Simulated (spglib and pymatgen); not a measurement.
Space group F-43m (No. 216); a = b = c = 7.9050 Å, α = β = γ = 90.00°

| atom | site | symmetry | x | y | z |
|---|---|---|---|---|---|
| Ca | 4d | -43m | 0.7500 | 0.7500 | 0.7500 |
| Er | 4a | -43m | 0.0000 | 0.0000 | 0.0000 |
| Al | 16e | .3m | 0.3748 | 0.3748 | 0.3748 |

Compute the powder pattern for neutron radiation (λ = 1.5401 Å).

Simulated powder pattern, neutron, λ = 1.5401 Å (kinematic, ideal powder, no thermal factors, coherent scattering alone; the 30 strongest lines at most, above 1 %, up to 2θ = 90°):

| 2θ (°) | d (Å) | I/Imax (%) | hkl |
|---|---|---|---|
| 19.43 | 4.564 | 4.0 | (111) |
| 22.47 | 3.953 | 2.5 | (200) |
| 31.99 | 2.795 | 42 | (220) |
| 37.70 | 2.383 | 100 | (311) |
| 39.44 | 2.282 | 24 | (222) |
| 50.25 | 1.814 | 2.0 | (331) |
| 51.65 | 1.768 | 2.2 | (420) |
| 57.01 | 1.614 | 31 | (422) |
| 60.82 | 1.521 | 60 | (511)+(333) |
| 66.88 | 1.397 | 53 | (440) |
| 70.38 | 1.336 | 2.5 | (531) |
| 71.53 | 1.318 | 1.7 | (442)+(600) |
| 76.06 | 1.250 | 20 | (620) |
| 79.40 | 1.206 | 31 | (533) |
| 80.51 | 1.192 | 25 | (622) |
| 88.16 | 1.107 | 1.9 | (551)+(711) |
| 89.25 | 1.096 | 1.0 | (640) |

The structure is the DFT-relaxed one (GGA, GGA+U or r2SCAN) of Materials Project entry mp-1227226. Analysis: spglib and pymatgen, 0.01 Å.
